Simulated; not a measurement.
# Straining Si2WN4 (monolayer): density functionals against G0W0

Wanted: gap changes of Si2WN4 (monolayer) under several strains (per length; ions relaxed at each).

Calculated with an electronic-structure code; a semilocal functional, HSE06 and G0W0, plane waves, PAW.

## Step 1: The structure

The cell holds 7 atoms: 1 W, 4 N and 2 Si. Cell: a = 2.914 Å, b = 2.914 Å, c = 37.200 Å, α = 90.0°, β = 90.0°, γ = 120.0°. Vacuum lies along c.

Structure file:

```xyz
7
Lattice="2.9140 0.0000 0.0000 -1.4570 2.5236 0.0000 0.0000 0.0000 37.2000" Properties=species:S:1:pos:R:3
W     0.0000    0.0000   18.6000
N     0.0000    1.6824   19.8542
N     0.0000    1.6824   17.3458
Si    0.0000    1.6824   21.6019
Si    0.0000    1.6824   15.5981
N     1.4570    0.8412   22.1061
N     1.4570    0.8412   15.0939
```

The cell is a database's relaxed one; the positions were relaxed with PBE. The runs that relaxed it are not among those shown. Spin-orbit coupling is left out unless a step names it. The Coulomb interaction is cut off across the vacuum.

## Step 2: Unstrained: PBE

This step: DFT, PBE, plane waves, PAW; PAW set soft_1.

input.yaml reads:

```yaml
crystal:
  lattice:
    - [2.9139614646, 0.0, 0.0]
    - [-1.4569807323, 2.523564654, 0.0]
    - [0.0, 0.0, 37.2]
  atoms:
    - { symbol: W, position: [0.0, 0.0, 0.5] }
    - { symbol: "N", position: [0.3333333333, 0.6666666667, 0.5337161377] }
    - { symbol: "N", position: [0.3333333333, 0.6666666667, 0.4662838623] }
    - { symbol: Si, position: [0.3333333333, 0.6666666667, 0.5806953318] }
    - { symbol: Si, position: [0.3333333333, 0.6666666667, 0.4193046682] }
    - { symbol: "N", position: [0.6666666667, 0.3333333333, 0.5942489008] }
    - { symbol: "N", position: [0.6666666667, 0.3333333333, 0.4057510992] }
  periodic: [true, true, false]
kpoints:
  mp_grid: { grid: [9, 9, 1] }
  band_path:
    path: [[0.0, 0.0, 0.0], [0.5, 0.0, 0.0], [0.3333333333, 0.3333333333, 0.0]]
    npoints: 1
hamiltonian:
  xc: pbe
  pseudopotentials: { kind: paw, paw: { folder: soft_1 } }
scf:
  occupations: { method: fermi_dirac, width: 0.02 }
  n_extra_bands: 6
output:
  eigenvalues: true
  write_density: true
  write_potential: true
  elf: true
  volumetric_format: npy
```

On the command line:

```bash
$ dft run input.yaml --threads 4 --pin off --max-ram 17510MiB --backend cpu --events-out ev --progress --plain --runs-dir out
```

Numbers of over 12 decimals in the logs are rounded to 6 here.

Output:

```text
scf.n_extra_bands = 6 over 21 filled bands (N_el = 42.0): the run solves 27 bands
Engine: dft, aarch64-unknown-linux-gnu
Pseudopotentials: kind: paw
Pseudopotential: W, paw, valence charge 14, recommended cutoff 420 eV (normal), soft_1/W.paw
Pseudopotential: N, paw, valence charge 5, recommended cutoff 420 eV (normal), soft_1/N.paw
Pseudopotential: Si, paw, valence charge 4, recommended cutoff 420 eV (normal), soft_1/Si.paw
Functional definition: PBE
  parameter kappa = 0.804
  parameter beta = 0.066725
  exchange = pbe_x(kappa = kappa, mu = beta*pi^2/3)
  correlation = pbe_c(beta = beta)
Crystal: 7 atoms, lattice volume = 273.553 Å³
Basis set: ecut = 420 eV, 5309 PW (Γ)
Bands: 27, of which v1, the nominal top of the filled ones, is band 21 counted from 1 (20 counted from 0)
Symmetry: 12 space group operations
Space group: P-6m2 (ITA 187), of the structure as read, at distance tolerance 6.5e-5 Å
k-points: 12 of 81 (time reversal used)
Non-local potential: W, projectors of the file, l = 0: 3, l = 1: 2, l = 2: 2, l = 3: 1
Non-local potential: N, projectors of the file, l = 0: 2, l = 1: 2, l = 2: 1
Non-local potential: Si, projectors of the file, l = 0: 2, l = 1: 2, l = 2: 1
PAW form: soft (Blöchl's): semilocal exchange-correlation on the pseudo side does not see the compensation charge
PAW one-centre angular grid: W, 590 points (default); XC on 64 Gauss nodes
PAW one-centre angular grid: N, 110 points (default); XC on 64 Gauss nodes
PAW one-centre angular grid: Si, 110 points (default); XC on 64 Gauss nodes
Initial density: superposition of atomic densities (neutral atoms: chi_scale 0, normalization atom)
Initial wavefunctions: pseudopotential atomic-orbital guess
Functional: x = pbe(κ = 0.804, μ = 0.219515), c = pbe(β = 0.066725)
SCF iter   1: F=—  HF=-13207.505807 eV  |F-HF|=—  |Δ(HF+E_count)|=         —  Δρ=9.31e-2  dr2=2.63e1  ethr=3.10e-3  ⟨swp⟩=14.3  Hψ=2987  notcnv=0
preconditioner: auto → Resta (q_TF=auto, 1.996 Å⁻¹)  ε∞=2.0  [insulator: Δε(μ)=2.292 eV  Ē_g=13.297 eV  σ=0.020 eV  W_gap=1.00  n_scr=22 (ndim 8)  ℏωp=13.1 eV  f_vac=0.709  D(μ)=0.00/eV (n_scr^D=0)  ε∞_Penn≈2.0  vacuum switching on, ρ_ref=1.3e-2 e/Å³]
SCF iter   2: F=—  HF=-13201.116265 eV  |F-HF|=—  |Δ(HF+E_count)|=    6.39e0  Δρ=4.37e-2  dr2=6.10e0  ethr=3.10e-3  ⟨swp⟩=5.7  Hψ=1326  notcnv=0  defer=21
SCF iter   3: F=—  HF=-13200.145199 eV  |F-HF|=—  |Δ(HF+E_count)|=   9.71e-1  Δρ=1.71e-2  dr2=7.00e-1  ethr=3.10e-3  ⟨swp⟩=5.1  Hψ=959  notcnv=0  defer=19
SCF iter   4: F=—  HF=-13200.045919 eV  |F-HF|=—  |Δ(HF+E_count)|=   9.93e-2  Δρ=7.97e-3  dr2=9.65e-2  ethr=1.67e-3  ⟨swp⟩=3.1  Hψ=535  notcnv=0  defer=17
SCF iter   5: F=—  HF=-13200.052021 eV  |F-HF|=—  |Δ(HF+E_count)|=   6.10e-3  Δρ=1.56e-3  dr2=1.30e-2  ethr=2.30e-4  ⟨swp⟩=3.3  Hψ=705  notcnv=0  defer=18
SCF iter   6: F=—  HF=-13200.050693 eV  |F-HF|=—  |Δ(HF+E_count)|=   1.33e-3  Δρ=2.98e-4  dr2=3.90e-4  ethr=3.11e-5  ⟨swp⟩=4.5  Hψ=805  notcnv=0  defer=18
SCF iter   7: F=—  HF=-13200.050686 eV  |F-HF|=—  |Δ(HF+E_count)|=   7.18e-6  Δρ=9.73e-5  dr2=1.74e-5  ethr=9.28e-7  ⟨swp⟩=3.9  Hψ=786  notcnv=0  defer=18
SCF iter   8: F=—  HF=-13200.050641 eV  |F-HF|=—  |Δ(HF+E_count)|=   4.43e-5  Δρ=3.87e-5  dr2=1.19e-5  ethr=4.14e-8  ⟨swp⟩=3.2  Hψ=725  notcnv=0  defer=18
SCF iter   9: F=—  HF=-13200.050640 eV  |F-HF|=—  |Δ(HF+E_count)|=   1.47e-6  Δρ=2.67e-5  dr2=4.10e-6  ethr=2.84e-8  ⟨swp⟩=2.6  Hψ=495  notcnv=0  defer=18
SCF iter  10: F=-13200.050639 eV  HF=-13200.050639 eV  |F-HF|=5.17e-9  |Δ(HF+E_count)|=   7.08e-7  Δρ=4.10e-6  dr2=2.81e-8  ethr=2.38e-10  ⟨swp⟩=18.2  Hψ=2535  notcnv=0
SCF 1 converged in 10 iterations: F = -13200.050639 eV  dr2 = 2.81e-8
[...]
NSCF: frozen V_eff on 3 k-points
WARN: The output density's exchange-correlation potential varies sharply where the density is thin. Do not read a vacuum level from v_tot or v_xc, or from such a field of the output density. On a cell that repeats whose density bears no net charge and no dipole along the vacuum's axis use v_es (v_loc + v_h of the components); under efield.dipole_correction with no amplitude use v_es + v_field, which holds any externa [...]
SCF converged after 10 iterations
Free energy (F): -13200.050639 eV
Harris-Foulkes:  -13200.050639 eV  (|F-HF|=5.17e-9)
Internal energy: -13200.050639 eV  (E = F + TS)
E sigma→0 (E₀):  -13200.050639 eV
Fermi energy:    -4.096351 eV
--- Per-component energies (eV) ---
  E_band       = -858.695713
  E_kinetic    = 1034.299921
  E_local      = -146438.666429  (includes V_loc(G=0)·N_el)
  E_nonlocal   = 155.699179
  E_hartree    = 72635.224722
  E_xc         = -622.253917
  E_vxc        = -633.499008  (∫ρ·V_xc dr)
  E_paw        = -10113.680116  (= ΣΔE_a)
  E_vpaw       = -246.970885  (= ΣTr[D̂ρ^β])
  E_aug_tail   = 0.003757  (compensation charges beyond the density's cutoff)
  E_ewald      = 70149.322244
  E_smearing   = -0.000000  (= −TS)
  E_closure    = -0.000000  (closes the sum)
  Σ components = -13200.050639   (vs F -13200.050639, Δ=0.00e0)
--- Band table (eV; the first three rows and the last of 12) ---
  k-point 0: bands = [... 17 lower, -7.8831, -7.8831, -7.7442, -5.1139, -2.2238, -2.2238, -1.5604, -1.5473, ... 2 higher]
  k-point 1: bands = [... 17 lower, -8.1525, -8.1184, -7.5682, -5.3801, -2.4405, -2.2170, -1.7348, -1.2034 (-1.2034°), ... 2 higher]
  k-point 2: bands = [... 17 lower, -8.6339, -8.5112, -7.6587, -6.1480, -2.2536, -2.1166, -1.5337, -0.4657, ... 2 higher]
  k-point 11: bands = [... 17 lower, -8.5118, -7.9059, -7.6160, -5.4174, -3.0650, -0.5002, -0.0420, 0.2023, ... 2 higher]
  ° read free of the cell's end (the report's vacuum.weakly_bound_levels)
```

Elapsed: 5.9 s, on 4 threads of Arm Neoverse V1, shared host; peak memory 0.53 GiB.

This step gave:

* gap: 2.049 eV
* valence top at: Γ
* conduction bottom at: K
* least direct gap: 2.352 eV
* cell height: 37.20 Å
* thickness between outer atoms: 7.012 Å
* ionisation potential (top face): 5.114 eV
* electron affinity (top face): 3.065 eV

The gap is indirect, with the least direct gap 0.30 eV higher.

## Step 3: Unstrained: G0W0

G0W0 replaces the xc potential by the self-energy, built once from these orbitals. Only a window of levels is corrected, while the sums run over the empty bands that the input names. This step takes PAW set soft_1 files.

This step: G0W0 on PBE, plane waves, PAW; PAW set soft_1.

input.yaml, the sections that differ from step 2:

```yaml
kpoints:
  mp_grid: { grid: [6, 6, 1] }
scf:
  occupations: { method: fixed }
gw:
  n_empty_bands: 288
  ecut_chi: 60.0
  qp_bands: [v2, c2]
  qp_kpoints: band_edges
  screening: { model: contour_deformation }
# crystal, hamiltonian: as in step 2
# output: removed
```

Output:

```text
[...]
Crystal: 7 atoms, lattice volume = 273.553 Å³
Basis set: ecut = 420 eV, 5309 PW (Γ)
Bands: 28, of which v1, the nominal top of the filled ones, is band 21 counted from 1 (20 counted from 0)
Symmetry: 12 space group operations
[...]
k-points: 7 of 36 (time reversal used)
[...]
SCF iter   1: F=—  HF=-13207.501293 eV  |F-HF|=—  |Δ(HF+E_count)|=         —  Δρ=9.32e-2  dr2=2.64e1  ethr=3.10e-3  ⟨swp⟩=7.4  Hψ=1293  notcnv=0  defer=31
[...]
SCF iter  10: F=-13200.048460 eV  HF=-13200.048460 eV  |F-HF|=3.21e-8  |Δ(HF+E_count)|=   9.47e-7  Δρ=3.45e-6  dr2=4.97e-8  ethr=2.38e-10  ⟨swp⟩=21.9  Hψ=1715  notcnv=0
SCF 1 converged in 10 iterations: F = -13200.048460 eV  dr2 = 4.97e-8
[...]
NSCF: frozen V_eff on 7 k-points
G₀W₀ screening: q 1/7
[... further progress lines ...]
SCF converged after 10 iterations
Free energy (F): -13200.048460 eV
[...]
Internal energy: -13200.048460 eV  (E = F + TS)
E sigma→0 (E₀):  -13200.048460 eV
Fermi energy:    -5.117070 eV
[...]
--- Band table (eV; the first three rows and the last of 7) ---
  k-point 0: bands = [... 17 lower, -7.8861, -7.8861, -7.7457, -5.1171, -2.2255, -2.2255, -1.5615 (-1.5615°), -1.5503 (-1.5503°), ... 3 higher]
  k-point 1: bands = [... 17 lower, -8.3649, -8.3481, -7.6166, -5.7506, -2.3831, -2.1918, -1.6525, -0.8535 (-0.8535°), ... 3 higher]
  k-point 2: bands = [... 17 lower, -8.4806, -7.8638, -7.5487, -6.5190, -2.0818, -2.0516, -1.7334, -1.1080, ... 3 higher]
  k-point 6: bands = [... 17 lower, -8.5147, -7.9066, -7.6165, -5.4186, -3.0685, -0.5012, -0.0434, 0.2010, ... 3 higher]
  ° read free of the cell's end (the report's vacuum.weakly_bound_levels)
--- G₀W₀: contour deformation, 6 samples at zero and on the imaginary axis and 2 off it, 36 q-points, 288 empty bands' worth ---
  eigenvalues of the whole cell's RPA ε∞ on this k-mesh (on a slab, of 1 + 4πα/V) = 1.2059, 3.0264, 3.0264; static W/v taken at q = 0 is 0.496348
  gw.qp_kpoints: band_edges: 6 of 7 stored k-points solved, in 1 pass; an edge of the gap read off the rows below is read off those points alone
    valence top: of the k-points left out ik 4 came nearest to being solved in a further pass, in band 21 (counted from 1, as in the quasiparticle table): it holds the edge there only if its correction is more favourable than any solved in that band by at least 1.328 eV; those differ by 0.226 eV
    conduction bottom: of the k-points left out ik 4 came nearest to being solved in a further pass, in band 22 (counted from 1, as in the quasiparticle table): it holds the edge there only if its correction is more favourable than any solved in that band by at least 0.825 eV; those differ by 0.219 eV
    ik  band        ε_KS         Σx   Σc(E_QP)       V_xc       Z   E_QP_lin       E_QP  E_QP is
     0    20     -7.7457   -21.1064     3.5619   -17.1817  0.7649    -8.1111    -8.1085  root
     0    21     -5.1171   -20.5334     1.1600   -19.3995  0.7747    -5.0910    -5.0910  root
     0    22     -2.2255   -15.1837    -3.6167   -19.8893  0.7680    -1.1108    -1.1367  root
     0    23     -2.2255   -15.1837    -3.6167   -19.8893  0.7680    -1.1108    -1.1367  root
     1    20     -7.6166   -21.5511     3.5894   -17.6849  0.7631    -7.8945    -7.8934  root
     1    21     -5.7506   -20.5437     1.5236   -18.9662  0.7697    -5.8045    -5.8044  root
     1    22     -2.3831   -14.1219    -3.6334   -18.7606  0.7777    -1.3571    -1.3778  root
     1    23     -2.1918   -15.4415    -3.7298   -20.2328  0.7686    -1.1058    -1.1303  root
[...]
6    20     -7.6165   -21.1409     3.4869   -17.1057  0.7619    -8.1716    -8.1650  root
     6    21     -5.4186   -20.7444     1.2712   -19.5200  0.7742    -5.3718    -5.3718  root
     6    22     -3.0685   -16.6555    -3.2111   -20.7773  0.7745    -2.1429    -2.1578  root
     6    23     -0.5012   -15.2404    -4.7922   -21.0492  0.7521     0.5483     0.5153  root
```

Run time: 2.1 min. Hardware: 4 threads; peak memory 2.4 GiB; 8.1 min of CPU time.

This step gave:

```
bands summed                                 : 309
plane waves in the screening matrix          : 269
q-points in the mesh                         : 36
G0W0 gap on the mesh                         : 2.933 eV
k of the valence top                         : 0, 0, 0
k of the conduction bottom                   : 0.3333, 0.3333, 0
starting gap on the mesh                     : 2.049 eV
Z at the valence top                         : 0.7747
Z at the conduction bottom                   : 0.7745
least direct G0W0 gap on the computed points : 3.214 eV
```

The gap on the mesh goes from 2.05 eV to 2.93 eV, a correction of +0.88 eV. Between the two edge states, bare exchange in place of the xc potential would open the gap by 5.26 eV, and correlation takes back 4.37 eV.

## Step 4: Unstrained: excitons

Optical absorption needs the electron-hole interaction, solved here in a basis of vertical transitions on the mesh. The screening is rebuilt for this mesh, statically, with 128 empty bands and 90 eV, which need not match the G0W0 run that gave the shift.

This step: Bethe-Salpeter equation with static RPA screening on PBE, plane waves, PAW; PAW set soft_1.

input.yaml: that of step 3 with these lines changed.

```diff
@@ -15,3 +15,3 @@
 kpoints:
-  mp_grid: { grid: [6, 6, 1] }
+  mp_grid: { grid: [9, 9, 1] }
 hamiltonian:
@@ -22,6 +22,14 @@
 gw:
-  n_empty_bands: 288
-  ecut_chi: 60.0
-  qp_bands: [v2, c2]
-  qp_kpoints: band_edges
-  screening: { model: contour_deformation }
+  n_empty_bands: 128
+  ecut_chi: 90
+  qp_bands: [v1, c1]
+  qp_kpoints: []
+  bse:
+    transition_bands: [v2, c3]
+    qp_source: scissors
+    spin: singlet
+    broadening: 0.05
+    e_max: 6
+    de: 0.05
+    n_excitons: 12
+    scissors: 0.864
```

Output:

```text
[...]
Crystal: 7 atoms, lattice volume = 273.553 Å³
Basis set: ecut = 420 eV, 5309 PW (Γ)
Bands: 28, of which v1, the nominal top of the filled ones, is band 21 counted from 1 (20 counted from 0)
Symmetry: 12 space group operations
[...]
k-points: 12 of 81 (time reversal used)
[...]
SCF iter   1: F=—  HF=-13207.504211 eV  |F-HF|=—  |Δ(HF+E_count)|=         —  Δρ=9.33e-2  dr2=2.64e1  ethr=3.10e-3  ⟨swp⟩=7.9  Hψ=2277  notcnv=0  defer=56
[...]
SCF iter  10: F=-13200.050639 eV  HF=-13200.050639 eV  |F-HF|=7.19e-9  |Δ(HF+E_count)|=   2.41e-6  Δρ=3.07e-6  dr2=1.56e-8  ethr=2.38e-10  ⟨swp⟩=22.6  Hψ=3169  notcnv=0
SCF 1 converged in 10 iterations: F = -13200.050639 eV  dr2 = 1.56e-8
[...]
G₀W₀ screening: q 1/12
[... further progress lines ...]
BSE kernel: spin channel 1/1
BSE solve: spin channel 1/1
[...]
SCF converged after 10 iterations
Free energy (F): -13200.050639 eV
[...]
Internal energy: -13200.050639 eV  (E = F + TS)
E sigma→0 (E₀):  -13200.050639 eV
Fermi energy:    -5.113808 eV
[...]
--- Band table (eV; the first three rows and the last of 12) ---
  k-point 0: bands = [... 17 lower, -7.8829, -7.8829, -7.7442, -5.1138, -2.2237, -2.2237, -1.5603 (-1.5603°), -1.5472 (-1.5472°), ... 3 higher]
  k-point 1: bands = [... 17 lower, -8.1524, -8.1183, -7.5681, -5.3801, -2.4404, -2.2169, -1.7348, -1.2033 (-1.2033°), ... 3 higher]
  k-point 2: bands = [... 17 lower, -8.6338, -8.5111, -7.6586, -6.1479, -2.2536, -2.1165, -1.5336, -0.4656 (-0.4656°), ... 3 higher]
  k-point 11: bands = [... 17 lower, -8.5117, -7.9060, -7.6160, -5.4173, -3.0649, -0.5001, -0.0419, 0.2024, ... 3 higher]
  ° read free of the cell's end (the report's vacuum.weakly_bound_levels)
--- G₀W₀: static screening alone, 81 q-points, 128 empty bands' worth ---
[...]
no quasiparticle row is asked (gw.qp_kpoints: []): no self-energy is formed
--- BSE, the full Hamiltonian: transition bands 20..24 (1-based), QP source scissors Δ = 0.8640 eV, η = 0.0500 eV ---
  direct gap over the transition bands E_g = 3.2164 eV
  independent-particle ε₂ (isotropic): the first peak in photon energy that reaches 0.5 of the largest value on the photon grid stands at 4.2500 eV
  singlet: D = 486 transitions (at most N_k N_v N_c = 81·2·3), matrices of 0.32 MB by symmetry, their asymmetry as assembled 2.06e-12
    solver: dense (486 poles)
    ε₂ (isotropic): the first peak in photon energy that reaches 0.5 of the largest value on the photon grid stands at 2.5000 eV
    lowest excitons Ω (binding E_g − Ω): Ω1 = 2.5099 eV (0.7065 eV) Ω2 = 2.5099 eV (0.7065 eV) Ω3 = 2.9354 eV (0.2810 eV)
```

It took 1.8 min on 4 threads; peak memory 1.2 GiB; 6.7 min of CPU time.

Numbers from this step:

```yaml
lowest_singlet_exciton: 2.510 eV
binding_of_the_lowest_state_below_the_direct_gap: 0.7065 eV
first_strong_exciton_over_a_fiftieth_of_the_strongest_listed: 2.510 eV
direct_gap_of_the_transition_levels: 3.216 eV
transitions_in_the_window: 486
```

The lowest singlet stands at 2.510 eV, 0.706 eV under the least direct gap on its mesh.

## Step 5: Unstrained: PBE+SOC

Spin-orbit coupling can split or shift the edges; a non-collinear run measures by how much.

This step: DFT, PBE with spin-orbit coupling, plane waves, PAW; PAW set soft_1.

input.yaml: that of step 4 with these lines changed.

```diff
@@ -16,20 +16,15 @@
   mp_grid: { grid: [9, 9, 1] }
+  band_path:
+    path: [[0.0, 0.0, 0.0], [0.5, 0.0, 0.0], [0.3333333333, 0.3333333333, 0.0]]
+    npoints: 1
 hamiltonian:
   xc: pbe
-  pseudopotentials: { kind: paw, paw: { folder: soft_1 } }
+  pseudopotentials: { kind: paw_fr, paw: { folder: soft_1 } }
 scf:
-  occupations: { method: fixed }
-gw:
-  n_empty_bands: 128
-  ecut_chi: 90
-  qp_bands: [v1, c1]
-  qp_kpoints: []
-  bse:
-    transition_bands: [v2, c3]
-    qp_source: scissors
-    spin: singlet
-    broadening: 0.05
-    e_max: 6
-    de: 0.05
-    n_excitons: 12
-    scissors: 0.864
+  occupations: { method: fermi_dirac, width: 0.02 }
+  n_extra_bands: 12
+magnetization:
+  noncollinear: true
+  spin_orbit: true
+output:
+  eigenvalues: true
```

Output:

```text
[...]
non-collinear run that drives no moment, with spin-orbit: no starting moment large enough to seed its density (crystal.atoms[].spin), no starting occupations that ask for one, no magnetisation constraint and no magnetic field, so the semilocal B_xc is pinned to zero
Crystal: 7 atoms, lattice volume = 273.553 Å³
Basis set: ecut = 420 eV, 5309 PW (Γ)
Bands: 54, of which v1, the nominal top of the filled ones, is band 42 counted from 1 (41 counted from 0)
Symmetry: 12 space group operations + 12 with time reversal
[...]
k-points: 12 of 81 (time reversal used)
Projection manifold: j_resolved (fully-relativistic pseudo-atomic orbitals)
[...]
site 3: m = (+0.0000, +0.0000, +0.0000) μB, |m| = 0.0000 μB  (R = 0.72 Å)
  site 4: m = (+0.0000, +0.0000, +0.0000) μB, |m| = 0.0000 μB  (R = 0.72 Å)
  site 5: m = (+0.0000, +0.0000, +0.0000) μB, |m| = 0.0000 μB  (R = 0.72 Å)
  site 6: m = (+0.0000, +0.0000, +0.0000) μB, |m| = 0.0000 μB  (R = 0.72 Å)
Free energy (F): -13224.669918 eV
[...]
Internal energy: -13224.669918 eV  (E = F + TS)
E sigma→0 (E₀):  -13224.669918 eV
Fermi energy:    -4.102494 eV
[...]
--- Band table (eV; the first three rows and the last of 12) ---
  k-point 0: bands = [... 38 lower, -7.7478, -7.7478, -5.1139, -5.1139, -2.4109, -2.4109, -2.0570, -2.0570, ... 8 higher]
  k-point 1: bands = [... 38 lower, -7.5720, -7.5720, -5.3771, -5.3771, -2.5371, -2.5371, -2.1484, -2.1484, ... 8 higher]
  k-point 2: bands = [... 38 lower, -7.6580, -7.6580, -6.1375, -6.1375, -2.3756, -2.3756, -2.0354, -2.0354, ... 8 higher]
  k-point 11: bands = [... 38 lower, -7.6505, -7.5599, -5.6124, -5.2092, -3.0818, -3.0717, -0.8178, -0.2062, ... 8 higher]
  ° read free of the cell's end (the report's vacuum.weakly_bound_levels)
[key lines of the parts left out:]
SCF converged after 9 iterations
Magnetization: |M| = 0.0000 μB,  M = (+0.0000, +0.0000, +0.0000) μB
```

It took 32 s on 4 threads; peak memory 1.5 GiB.

Numbers from this step:

| Quantity | Value |
| --- | --- |
| gap | 2.032 eV |
| valence top at | Γ |
| conduction bottom at | K |
| least direct gap | 2.127 eV |
| cell height | 37.20 Å |
| thickness between outer atoms | 7.012 Å |
| ionisation potential (top face) | 5.114 eV |
| electron affinity (top face) | 3.082 eV |

The gap stands −0.02 eV against PBE.

(Part 1 of 4 ends here.)

[Paths, hosts, dates, memory and timing lines, banners, echoed tables and standing remarks are left out of the program output.]

[Logs are printed without paths, hosts, clocks, repeated set-up lines and the standing remarks that a program may print on its own settings, such as how far it seeks lower states.]

[Runs of the session that timed out or met a known fault of the program may be left out.]

[Cells called generated may have been cut or substituted from an entry of the Crystallography Open Database or the Materials Project.]

[Hosts, paths, dates, database ids (printed as entryN), source tags and the programs' standing remarks are cut or masked in the printed files.]
